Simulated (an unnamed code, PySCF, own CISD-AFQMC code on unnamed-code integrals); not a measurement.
Members of the series nitrenes, diatomics and small unsaturated species; each row names its spin state. Isolated molecules, 0 K electronic values unless said otherwise. One relaxed conformer stands for each flexible species; it need not be the lowest. Strings in code marks are SMILES.

Quantity: adiabatic spin-state energy, in eV. HF references are unrestricted for open shells and restricted for singlets. The restricted reference of `[AlH]`, `[B]Cl` and `[SiH+]` is unstable towards unrestricted orbitals. AFQMC values (own CISD-AFQMC code on the unnamed code integrals) carry a statistical error of up to ±0.010 eV (one standard error) and the bias of the phaseless constraint.

Level 1: composite: frozen-core CCSD(T) with HF/cc-pV5Z and the correlation energy extrapolated as X^-3 from cc-pVQZ and cc-pV5Z, plus CCSDT(Q) minus CCSD(T) in cc-pVTZ // B3LYP-D3(BJ)/def2-TZVP (unnamed code)
Level 2: composite: frozen-core CCSD(T) with HF/cc-pV5Z and the correlation energy extrapolated as X^-3 from cc-pVQZ and cc-pV5Z, plus phaseless AFQMC minus CCSD(T) in cc-pVTZ // B3LYP-D3(BJ)/def2-TZVP (unnamed code)
Level 3: frozen-core CCSD(T)/cc-pV5Z // B3LYP-D3(BJ)/def2-TZVP (unnamed code)
Level 4: PBE-D3(BJ)/def2-TZVP // B3LYP-D3(BJ)/def2-TZVP (PySCF)

| species | level 1 | level 2 | level 3 | level 4 |
|---|---|---|---|---|
| `[AlH]`: multiplicity 3 minus multiplicity 1 | 1.88 | 1.88 | 1.88 | 1.70 |
| `[B]F`: multiplicity 3 minus multiplicity 1 | 3.62 | 3.60 | 3.61 | 3.24 |
| `[GaH]`: multiplicity 3 minus multiplicity 1 | 2.07 | 2.08 | 2.07 | 2.06 |
| `[Al][Cl]`: multiplicity 3 minus multiplicity 1 | 2.96 | 2.97 | 2.96 | 2.86 |
| `[B]Cl`: multiplicity 3 minus multiplicity 1 | 2.52 | 2.51 | 2.51 | 2.19 |
| `[F][Al]`: multiplicity 3 minus multiplicity 1 | 3.28 | 3.28 | 3.28 | 3.21 |
| `[SiH+]`: multiplicity 3 minus multiplicity 1 | 2.26 | 2.26 | 2.27 | 2.01 |
